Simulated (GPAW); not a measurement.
# FeO (Wuestite): which magnetic order is lowest

Does FeO (Wuestite) prefer parallel or opposed moments, or none?

Main program and level: GPAW 26.7.0; PBE with U = 4.5 eV on Fe d; plane waves with GPAW's PAW setups, scalar-relativistic.

### 1. Set-up

It takes space group Fm-3m (No. 225, cubic). The conventional cell has a = 4.300 Å, b = 4.300 Å, c = 4.300 Å, α = 90.00°, β = 90.00°, γ = 90.00°. Fe has 6 O at 2.15 Å nearest. O has 6 Fe at 2.15 Å nearest. Farther neighbours and most contacts between anions are not listed.

### 2. Order 1, typed as ferro +

The parallel start comes first: it fits the smallest cell, keeps the most symmetry and shows whether parallel moments form. A Hubbard U of customary size acts on the open shell; it was not fitted to this crystal.

order1.py

```python
import json
import numpy as np
from ase import Atoms
from ase.parallel import paropen, parprint
from gpaw import GPAW

atoms = Atoms(['Fe', 'O'],
    cell=[[0.0, 2.15, 2.15],
         [2.15, 0.0, 2.15],
         [2.15, 2.15, 0.0]],
    scaled_positions=[[0.0, 0.0, 0.0],
         [0.5, 0.5, 0.5]],
    pbc=True,
    magmoms=[4.0, 0.0])
atoms.calc = GPAW(mode={'name': 'pw', 'ecut': 700},
    xc='PBE',
    kpts={'size': (10, 10, 10), 'gamma': True},
    occupations={'name': 'fermi-dirac', 'width': 0.05},
    convergence={'density': 1e-05, 'energy': 1e-05},
    maxiter=200,
    setups={'Fe': ':d,4.5'},
    symmetry={'tolerance': 1e-4},
    txt='order1.txt')
e = atoms.get_potential_energy(force_consistent=True)
res = {'free_energy': e, 'energy_sigma0': atoms.get_potential_energy(), 'fermi_energy': atoms.calc.get_fermi_level()}
res['moments'] = atoms.get_magnetic_moments().tolist()
res['total'] = atoms.get_magnetic_moment()
parprint('site moments (muB):', np.round(res['moments'], 3))
parprint(f"total moment: {res['total']:.3f} muB")
parprint(f'free energy: {e:.6f} eV')
atoms.calc.write('order1.gpw')
with paropen('results.json', 'w') as f:
    json.dump(res, f)
```

Run with:

```bash
> OMP_NUM_THREADS=1 mpirun -n 4 gpaw python order1.py > order1.log
```

Log:

```text
site moments (muB): [3.746 0.167]
total moment: 4.014 muB
free energy: -14.418890 eV

--- order1.txt ---
Input parameters:
  mode=PW(ecut=700),
  convergence={'density': 1e-05, 'energy': 1e-05},
  kpts=MonkhorstPack(size=(10, 10, 10), gamma=True),
  maxiter=200,
  occupations=Occupations(name='fermi-dirac', width=0.05),
  setups={'Fe': ':d,4.5'},
  symmetry=Symmetry(tolerance=0.0001),
  xc=XC(name='PBE')

Diagonalizing LCAO Hamiltonian
Converting LCAO to pw mode

              O

       Fe

Atoms  # Å, Bohr magnetons
|   | symbol |        x |        y |        z |    initial magnetic moments |
|---|--------|----------|----------|----------|-----------------------------|
| 0 |     Fe | 0.000000 | 0.000000 | 0.000000 | ( 0.0000,  0.0000,  4.0000) |
| 1 |      O | 2.150000 | 2.150000 | 2.150000 | ( 0.0000,  0.0000,  0.0000) |

Unit cell  # Å
| periodic |        x |        y |        z |  lengths |    angles |
|----------|----------|----------|----------|----------|-----------|
|      yes | 0.000000 | 2.150000 | 2.150000 | 3.040559 | 60.000000 |
|      yes | 2.150000 | 0.000000 | 2.150000 | 3.040559 | 60.000000 |
|      yes | 2.150000 | 2.150000 | 0.000000 | 3.040559 | 60.000000 |

Number of symmetries: 48

BZ-sampling:
  Number of BZ points: 1000
  Number of IBZ points: 47

  Monkhorst-Pack size: [10, 10, 10]
  Monkhorst-Pack shift: [0.05, 0.05, 0.05]

K-points  # in reciprocal-cell coordinates
|     |                                coordinates |     weight |
|-----|--------------------------------------------|------------|
|   0 | (  0.00000000,   0.00000000,   0.00000000) | 0.00100000 |
|   1 | (  0.10000000,   0.10000000,   0.00000000) | 0.00600000 |
|   2 | (  0.10000000,   0.10000000,   0.10000000) | 0.00800000 |
|   3 | (  0.20000000,   0.10000000,   0.10000000) | 0.01200000 |
|   4 | (  0.20000000,   0.20000000,   0.00000000) | 0.00600000 |
|   5 | (  0.20000000,   0.20000000,   0.10000000) | 0.02400000 |
|   6 | (  0.20000000,   0.20000000,   0.20000000) | 0.00800000 |
|   7 | (  0.30000000,   0.20000000,   0.10000000) | 0.02400000 |
|   8 | (  0.30000000,   0.20000000,   0.20000000) | 0.02400000 |
|   9 | (  0.30000000,   0.30000000,   0.00000000) | 0.00600000 |
| ... |                                            |            |
|  46 | (  0.50000000,   0.50000000,   0.50000000) | 0.00400000 |

Plane wave coefficients: 869
Cutoff: 700.0 eV

Spin-components: 2 (collinear spins)
Bands:           13
Projectors:      11
Spin-degeneracy: 1
Datatype:        complex128

Parallelization:
  kpt:    4
  domain: 1
  band:   1

Density:
  Valence electrons: 14.0
  Components: 2
  Grid points: [20 20 20]
  Charge: 0.0  # |e|

Potential:
  Grid points: [20 20 20]

species:
  Fe:
    name:    Iron
    Z:       26.0
    valence: 8
    core:    18
    charge:  0.0  # [|e|]
    Hubbard: {U: 4.5,  # eV
              l: 2,
              scale: True}
    compensation charges:
      type: gauss
      rc: 0.33  # [Å]
      lmax: 2
    cutoffs:
      filter: 2.06  # [Å]
      core: 2.67  # [Å]
    projectors
    | kind |    occ | energy [eV] | rcut [Å] |
    |------|--------|-------------|----------|
    |   4s |  2.000 |      -5.291 |    1.164 |
    |   4p |  0.000 |      -1.326 |    1.058 |
    |   3d |  6.000 |      -7.505 |    1.058 |
    |    s |        |      21.920 |    1.164 |
    |    p |        |      25.885 |    1.058 |
    |    d |        |      19.706 |    1.058 |

    Using partial waves for Fe as LCAO basis

  O:
    name:    Oxygen
    Z:       8.0
    valence: 6
    core:    2
    charge:  0.0  # [|e|]
    compensation charges:
      type: gauss
      rc: 0.21  # [Å]
      lmax: 2
    cutoffs:
      filter: 1.17  # [Å]
      core: 0.83  # [Å]
    projectors
    | kind |    occ | energy [eV] | rcut [Å] |
    |------|--------|-------------|----------|
    |   2s |  2.000 |     -23.961 |    0.688 |
    |   2p |  4.000 |      -9.029 |    0.598 |
    |    s |        |       3.251 |    0.688 |
    |    p |        |      18.182 |    0.598 |
    |    d |        |       0.000 |    0.619 |

    Using partial waves for O as LCAO basis

Reference energy: -36660.306901  # eV

eigensolver:
  PPCG
  Converge bands: occupied
  niter=2

density mixing:
  MSR1-Mixer
  Pratt-step length: 0.05
  Maximum mixing coefficient: 0.75
  Old densities: 10
  SVD Regularization: 0.005
  Good broyden scale: 1.0
  Trust region scale: 1.0
  Backstep threshold: 4.0
  History deletion threshold: 6.0
  Fourier metric: weight=20.0, sigma=0.015

occupation numbers:
  Fermi-Dirac:
    width: 0.0500  # eV

poisson solver:
  ecut: 5600.0  # eV

xc functional:
  name: PBE with 2 nearest neighbor stencil

convergence criteria:
- Maximum integral of absolute [dens]ity change: 1e-05 electrons / valence electron
- Maximum [total energy] change in last 3 cyles: 1e-05 eV / valence electron
- Maximum integral of absolute [eigenst]ate change: 4e-08 eV^2 / valence electron
maximum number of iterations: 200

SCF iterations
|iter     |      energy | eigst |  dens |  magmom |
|---------|-------------|-------|-------|---------|
|iter:   1|       0s |  -15.144992 | +0.25 |       |  +4.0032|
|iter:   2|       0s |  -14.865982 | -1.68 | -0.79 |  +4.0071|
|iter:   3|       1s |  -14.337173 | -1.21 | -0.83 |  +3.9972|
|iter:   4|       1s |  -14.390331 | -2.80 | -1.26 |  +4.0089|
|iter:   5|       1s |  -14.412513 | -2.57 | -1.57 |  +4.0174|
|iter:   6|       1s |  -14.414448 | -4.09 | -2.10 |  +4.0173|
|iter:   7|       2s |  -14.414804 | -4.15 | -2.62 |  +4.0142|
|iter:   8|       2s |  -14.414819 | -5.49 | -3.26 |  +4.0134|
|iter:   9|       2s |  -14.414822c| -7.12 | -3.92 |  +4.0134|
|iter:  10|       3s |  -14.414823c| -7.83c| -4.71 |  +4.0134|
|iter:  11|       3s |  -14.414823c| -8.07c| -5.08c|  +4.0135|

Converged in 11 steps
Energy contributions relative to reference atoms: (reference = -36660.306901)

Energy contributions:
  Kinetic:          35.266655
  Coulomb:         -30.583591
  Zero:              0.187630
  External:          0.000000
  Xc:              -19.281451
  Entropy:          -0.008134
  Spinorbit:         0.000000
  ----------------------------
  Free energy:     -14.418890
  Extrapolated:    -14.414823

dipole moment: (-10.304188, -10.304188, -10.304188)  # |e|*Ang

Total magnetic moment: (0.000000, 0.000000, 4.013507)

Local magnetic moments
|        x |        y |        z |
|----------|----------|----------|
| 0.000000 | 0.000000 | 3.745885 |  # Fe   0
| 0.000000 | 0.000000 | 0.167105 |  # O    1

Fermi level: 10.285
Eigenvalues  # (at kpt = [0.000, 0.000, 0.000])
| band index |      eig [eV] | occ [0-1] |      eig [eV] | occ [0-1] |
|------------|---------------|-----------|---------------|-----------|
|          0 |       -11.239 |     1.000 |       -10.890 |     1.000 |
|          1 |         3.004 |     1.000 |         6.105 |     1.000 |
|          2 |         3.004 |     1.000 |         6.105 |     1.000 |
|          3 |         3.073 |     1.000 |         6.105 |     1.000 |
|          4 |         3.073 |     1.000 |         9.520 |     1.000 |
|          5 |         3.073 |     1.000 |         9.520 |     1.000 |
|          6 |         5.732 |     1.000 |         9.520 |     1.000 |
|          7 |         5.732 |     1.000 |        10.130 |     0.957 |
|          8 |         5.732 |     1.000 |        11.565 |     0.000 |
|          9 |         9.533 |     1.000 |        11.565 |     0.000 |
|         10 |        25.825 |     0.000 |        27.542 |     0.000 |
|         11 |        25.825 |     0.000 |        27.542 |     0.000 |
|         12 |        25.825 |     0.000 |        27.542 |     0.000 |

No gap
No difference between direct/indirect transitions
```

The job ended after 6.8 s (4 MPI ranks of Intel Xeon 6975P-C (Granite Rapids), shared host; peak memory 0.69 GiB; 26 s of CPU time).

Numbers from this step:

```yaml
magnetization: 4.014 μB
final_state: ferromagnetic
largest_moment: 3.746 μB
```

After 11 cycles the largest moment stands at 3.75 μB.

### 3. Run 2 (antiferro q=(0,0,1/2) +-)

Another pattern of signs weighs the neighbour shells otherwise.

This order needs a doubled cell of 4 atoms. Its mesh is chosen so that both cells sample the same points.

order2.py is the script of step 2 with these lines changed:

```diff
@@ -6,13 +6,15 @@
 
-atoms = Atoms(['Fe', 'O'],
+atoms = Atoms(['Fe', 'Fe', 'O', 'O'],
     cell=[[0.0, 2.15, 2.15],
          [2.15, 0.0, 2.15],
-         [2.15, 2.15, 0.0]],
+         [4.3, 4.3, 0.0]],
     scaled_positions=[[0.0, 0.0, 0.0],
-         [0.5, 0.5, 0.5]],
+         [0.0, 0.0, 0.5],
+         [0.5, 0.5, 0.25],
+         [0.5, 0.5, 0.75]],
     pbc=True,
-    magmoms=[4.0, 0.0])
+    magmoms=[4.0, -4.0, 0.0, 0.0])
 atoms.calc = GPAW(mode={'name': 'pw', 'ecut': 700},
     xc='PBE',
-    kpts={'size': (10, 10, 10), 'gamma': True},
+    kpts={'size': (10, 10, 5), 'gamma': True},
     occupations={'name': 'fermi-dirac', 'width': 0.05},
@@ -22,3 +24,3 @@
     symmetry={'tolerance': 1e-4},
-    txt='order1.txt')
+    txt='order2.txt')
 e = atoms.get_potential_energy(force_consistent=True)
@@ -30,3 +32,3 @@
 parprint(f'free energy: {e:.6f} eV')
-atoms.calc.write('order1.gpw')
+atoms.calc.write('order2.gpw')
 with paropen('results.json', 'w') as f:
```

Run with:

```bash
> OMP_NUM_THREADS=1 mpirun -n 4 gpaw python order2.py > order2.log
```

Log:

```text
site moments (muB): [ 3.641 -3.641 -0.    -0.   ]
total moment: -0.000 muB
free energy: -28.860569 eV

--- order2.txt ---
Input parameters:
  mode=PW(ecut=700),
  convergence={'density': 1e-05, 'energy': 1e-05},
  kpts=MonkhorstPack(size=(10, 10, 5), gamma=True),
  maxiter=200,
  occupations=Occupations(name='fermi-dirac', width=0.05),
  setups={'Fe': ':d,4.5'},
  symmetry=Symmetry(tolerance=0.0001),
  xc=XC(name='PBE')

Diagonalizing LCAO Hamiltonian
Converting LCAO to pw mode

                    O
             O

             Fe
       Fe

Atoms  # Å, Bohr magnetons
|   | symbol |        x |        y |        z |    initial magnetic moments |
|---|--------|----------|----------|----------|-----------------------------|
| 0 |     Fe | 0.000000 | 0.000000 | 0.000000 | ( 0.0000,  0.0000,  4.0000) |
| 1 |     Fe | 2.150000 | 2.150000 | 0.000000 | ( 0.0000,  0.0000, -4.0000) |
| 2 |      O | 2.150000 | 2.150000 | 2.150000 | ( 0.0000,  0.0000,  0.0000) |
| 3 |      O | 4.300000 | 4.300000 | 2.150000 | ( 0.0000,  0.0000,  0.0000) |

Unit cell  # Å
| periodic |        x |        y |        z |  lengths |    angles |
|----------|----------|----------|----------|----------|-----------|
|      yes | 0.000000 | 2.150000 | 2.150000 | 3.040559 | 60.000000 |
|      yes | 2.150000 | 0.000000 | 2.150000 | 3.040559 | 60.000000 |
|      yes | 4.300000 | 4.300000 | 0.000000 | 6.081118 | 60.000000 |

Number of symmetries: 4

BZ-sampling:
  Number of BZ points: 500
  Number of IBZ points: 141

  Monkhorst-Pack size: [10, 10, 5]
  Monkhorst-Pack shift: [0.05, 0.05, 0.0]

Plane wave coefficients: 1707
Cutoff: 700.0 eV

Spin-components: 2 (collinear spins)
Bands:           21
Projectors:      22
Spin-degeneracy: 1
Datatype:        complex128

Parallelization:
  kpt:    4
  domain: 1
  band:   1

Density:
  Valence electrons: 28.0
  Components: 2
  Grid points: [20 20 40]
  Charge: 0.0  # |e|

Potential:
  Grid points: [20 20 40]

[... setups left out ...]
Reference energy: -73320.613802  # eV

eigensolver:
  PPCG
  Converge bands: occupied
  niter=2

density mixing:
  MSR1-Mixer
  Pratt-step length: 0.05
  Maximum mixing coefficient: 0.75
  Old densities: 10
  SVD Regularization: 0.005
  Good broyden scale: 1.0
  Trust region scale: 1.0
  Backstep threshold: 4.0
  History deletion threshold: 6.0
  Fourier metric: weight=20.0, sigma=0.015

occupation numbers:
  Fermi-Dirac:
    width: 0.0500  # eV

poisson solver:
  ecut: 5600.0  # eV

xc functional:
  name: PBE with 2 nearest neighbor stencil

convergence criteria:
- Maximum integral of absolute [dens]ity change: 1e-05 electrons / valence electron
- Maximum [total energy] change in last 3 cyles: 1e-05 eV / valence electron
- Maximum integral of absolute [eigenst]ate change: 4e-08 eV^2 / valence electron
maximum number of iterations: 200

SCF iterations
|iter     |      energy | eigst |  dens |  magmom |
|---------|-------------|-------|-------|---------|
|iter:   1|       0s |  -29.898016 | +0.22 |       |  +0.0000|
|iter:   2|       2s |  -29.358886 | -1.37 | -0.81 |  -0.0000|
|iter:   3|       4s |  -28.315826 | -1.04 | -0.85 |  -0.0000|
|iter:   4|       6s |  -28.431817 | -2.56 | -1.29 |  +0.0000|
|iter:   5|       9s |  -28.576643 | -2.33 | -1.59 |  -0.0000|
|iter:   6|      11s |  -28.785496 | -2.69 | -1.79 |  +0.0000|
|iter:   7|      13s |  -28.828601 | -3.17 | -2.14 |  -0.0000|
|iter:   8|      15s |  -28.846973 | -3.44 | -2.42 |  +0.0000|
|iter:   9|      17s |  -28.848720 | -4.17 | -2.77 |  -0.0000|
|iter:  10|      20s |  -28.849176 | -5.47 | -3.14 |  +0.0000|
|iter:  11|      22s |  -28.849201 | -5.51 | -3.01 |  +0.0000|
|iter:  12|      24s |  -28.849278c| -5.46 | -3.32 |  -0.0004|
|iter:  13|      27s |  -28.849296c| -5.89 | -3.23 |  +0.0000|
|iter:  14|      29s |  -28.849338c| -6.00 | -3.74 |  -0.0000|
|iter:  15|      31s |  -28.849342c| -6.87 | -4.30 |  -0.0000|
|iter:  16|      33s |  -28.849341c| -8.12c| -4.59 |  -0.0000|
|iter:  17|      34s |  -28.849341c| -8.93c| -5.43c|  -0.0000|

Converged in 17 steps
Energy contributions relative to reference atoms: (reference = -73320.613802)

Energy contributions:
  Kinetic:          79.751180
  Coulomb:         -68.936080
  Zero:              0.343327
  External:          0.000000
  Xc:              -39.996540
  Entropy:          -0.022456
  Spinorbit:         0.000000
  ----------------------------
  Free energy:     -28.860569
  Extrapolated:    -28.849341

dipole moment: (-20.512431, -20.512431, -20.512411)  # |e|*Ang

Total magnetic moment: (0.000000, 0.000000, -0.000000)

Local magnetic moments
|        x |        y |         z |
|----------|----------|-----------|
| 0.000000 | 0.000000 |  3.641158 |  # Fe   0
| 0.000000 | 0.000000 | -3.641159 |  # Fe   1
| 0.000000 | 0.000000 | -0.000000 |  # O    2
| 0.000000 | 0.000000 | -0.000000 |  # O    3

Fermi level: 9.754
Eigenvalues  # (at kpt = [0.000, 0.000, 0.000])
| band index |      eig [eV] | occ [0-1] |      eig [eV] | occ [0-1] |
|------------|---------------|-----------|---------------|-----------|
|          0 |       -11.099 |     1.000 |       -11.099 |     1.000 |
|        ... |               |           |               |           |
|          7 |         4.081 |     1.000 |         4.081 |     1.000 |
|          8 |         5.875 |     1.000 |         5.875 |     1.000 |
|          9 |         5.875 |     1.000 |         5.875 |     1.000 |
|         10 |         5.875 |     1.000 |         5.875 |     1.000 |
|         11 |         6.440 |     1.000 |         6.440 |     1.000 |
|         12 |         6.440 |     1.000 |         6.440 |     1.000 |
|         13 |         9.544 |     0.985 |         9.544 |     0.985 |
|         14 |         9.544 |     0.985 |         9.544 |     0.985 |
|         15 |         9.854 |     0.119 |         9.854 |     0.119 |
|         16 |        11.835 |     0.000 |        11.835 |     0.000 |
|         17 |        13.194 |     0.000 |        13.194 |     0.000 |
|         18 |        13.194 |     0.000 |        13.194 |     0.000 |
|         19 |        13.608 |     0.000 |        13.608 |     0.000 |
|         20 |        18.562 |     0.000 |        18.562 |     0.000 |

No gap
No difference between direct/indirect transitions
```

Elapsed: 43 s, on 4 MPI ranks; peak memory 0.99 GiB.

Spin moment in the augmentation sphere by atom:

```csv
atom,spin moment in the augmentation sphere (μB)
Fe1,3.64
Fe2,-3.64
O3,0.00
O4,0.00
```

This step gave:

```
magnetization : 0 μB
final state   : antiferromagnetic
```

It lies 11.4 meV a seeded atom under the first start, and its largest moment is 3.64 μB against 3.75 μB.

(Continued in part 2 of 2.)

[Logs and program files are shortened in this print: banners, set-up blocks, solver, clock and traceback lines can be left out without a mark of their own.]

[Logs are printed without paths, hosts, clocks, repeated set-up lines and the standing remarks that a program may print on its own settings, such as how far it seeks lower states.]

[Hosts, paths, dates, database ids (printed as entryN), source tags and the programs' standing remarks are cut or masked in the printed files.]

[Where a cell is said to come from a database of computed structures, the database is the Materials Project.]
